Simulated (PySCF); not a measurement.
CH8OSi2, SMILES O[SiH2]C[SiH3]. Coordinates come from a PBE-D3(BJ)/def2-SVP optimisation. One conformer was computed; it need not be the lowest.

Computed equilibrium geometry at PBE-D3(BJ)/def2-SVP (PySCF confirms it by a frequency run) as a Z-matrix (one conformer of several):
```
C
H 1 1.1119
H 1 1.1123 2 107.03
Si 1 1.8877 2 108.66 3 -118.22
O 4 1.6859 1 113.11 2 52.41
H 5 0.9726 4 115.03 1 68.52
H 4 1.4991 5 104.74 6 -172.13
H 4 1.5104 7 109.90 5 -119.55
Si 1 1.8947 2 108.44 3 116.32
H 9 1.5051 1 110.41 2 61.65
H 9 1.5057 10 108.27 1 -121.03
H 9 1.5057 10 108.45 11 -117.29
```
Charge 0, spin multiplicity 1.
